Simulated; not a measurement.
DFT, PBE, plane waves, the program's default PAW files: diamond-structure Si with a vacancy, atoms displaced (Si63), unrelaxed at the host's lattice constant, 63 atoms. Basis and mesh were picked for this test and aren't claimed converged.

Input for the program:
```yaml
crystal:
  lattice:
    - [10.862, 0.0, 0.0]
    - [0.0, 10.862, 0.0]
    - [0.0, 0.0, 10.862]
  atoms:
    - { symbol: Si, position: [0.126389, 0.121375, 0.125039] }
    - { symbol: Si, position: [0.004303, 0.24869, 0.254899] }
    - { symbol: Si, position: [0.122929, 0.372701, 0.376185] }
    - { symbol: Si, position: [0.250008, 0.000147, 0.25195] }
    - { symbol: Si, position: [0.374867, 0.128965, 0.374356] }
    - { symbol: Si, position: [0.249248, 0.251805, 0.001184] }
    - { symbol: Si, position: [0.371493, 0.376766, 0.123593] }
... (53 lines of coordinates left out) ...
    - { symbol: Si, position: [0.875927, 0.627208, 0.87498] }
    - { symbol: Si, position: [0.745359, 0.753433, 0.503081] }
    - { symbol: Si, position: [0.872269, 0.878144, 0.62251] }
kpoints:
  mp_grid: { grid: [2, 2, 2] }
hamiltonian:
  xc: pbe
  pseudopotentials: { kind: paw }
scf:
  occupations: { method: gaussian, width: 0.05 }
  mixing: { preconditioner: ldos }
output:
  forces: true
```

```bash
OMP_NUM_THREADS=16 DFT_TIMINGS=1 dft run --backend cpu --threads 16 --max-ram 200GiB --events-out run.ndjson --runs-dir run.runs --progress --plain run.yaml
```

The program reports k-points after symmetry: 8, bands at the start: 189, electrons: 252, plane waves at Γ: 25173, cutoff (eV): 420, FFT grid: 75×75×75, symmetry operations: 1.

It runs on a single node (Arm Neoverse V2, 96 cores on 1 socket, no SMT, 1 L3 cache group).

On 16 threads this takes 9.7 s. Times are wall-clock medians of two to five runs, from launch to exit, with nothing else on the machine. Processes are pinned to neighbouring cores unless said otherwise. The times hold for this build (release build for Arm (Neoverse V2), one process with threads). Scratch files lie in a memory file system.

Question: Make this run faster without changing its result beyond 1.0 meV/atom in energy, 10 meV/Å in forces (largest component). Keep to 16 cores.

Answer: One answer among several that fit: going from scf.mixing.preconditioner = ldos to scf.mixing.preconditioner = local_kerker, one of the fastest among the values tried that keep the result.

```diff
-  mixing: { preconditioner: ldos }
+  mixing: { preconditioner: local_kerker }
```

Time: 9.7 s to 7.3 s (1.3× as fast). The largest move is in band solves (diag): 7.4 s to 5.5 s. The band solves carry the change: the iterations make 29190 against 21125 applications of H to a band, at 0.25 against 0.26 ms of diag time each. As resolved by the program: preconditioner LDOS against local-Kerker. These two results differ by: energy under 0.001 meV/atom, forces (largest component) 0.21 meV/Å. Others tried: scf.mixing.preconditioner = kerker_dos (7.3 s); scf.mixing.preconditioner = kerker, scf.mixing.algorithm = broyden, scf.mixing.q_tf = 1.5 1/Å (7.4 s); scf.mixing.preconditioner = auto (default), scf.mixing.algorithm = anderson (7.5 s); scf.mixing.preconditioner = auto (default), scf.mixing.algorithm = broyden, scf.mixing.beta = 1 (7.5 s); scf.mixing.preconditioner = auto (default), scf.mixing.algorithm = broyden, scf.mixing.beta = 0.7 (7.5 s); scf.mixing.preconditioner = auto (default), scf.mixing.algorithm = anderson, scf.mixing.ndim = 16 (7.5 s); scf.mixing.preconditioner = auto (default), scf.mixing.algorithm = broyden (7.5 s); scf.mixing.preconditioner = kerker, scf.mixing.algorithm = broyden (7.5 s); scf.mixing.preconditioner = kerker (7.8 s); scf.mixing.preconditioner = auto (default), scf.mixing.algorithm = msr1 (7.8 s); scf.mixing.preconditioner = auto (default) (7.8 s); scf.mixing.preconditioner = auto (default), scf.mixing.algorithm = anderson, scf.mixing.ndim = 4 (7.8 s); scf.mixing.preconditioner = auto (default), scf.mixing.ndim = 16 (7.8 s); scf.mixing.preconditioner = auto (default), scf.mixing.ndim = 4 (7.8 s); scf.mixing.preconditioner = kerker, scf.mixing.algorithm = broyden, scf.mixing.q_tf = 0.5 1/Å (8.3 s); scf.mixing.preconditioner = auto (default), scf.mixing.algorithm = broyden, scf.mixing.beta = 0.3 (9.0 s); scf.mixing.preconditioner = resta (9.3 s); scf.mixing.preconditioner = none (9.3 s); scf.mixing.preconditioner = none, scf.mixing.algorithm = broyden (9.5 s); scf.mixing.preconditioner = auto (default), scf.mixing.algorithm = broyden, scf.mixing.beta = 0.1 (10 s); scf.mixing.preconditioner = auto (default), scf.mixing.algorithm = anderson, scf.mixing.ndim = 1 (13 s). 1 planned setting was not run, for want of time.
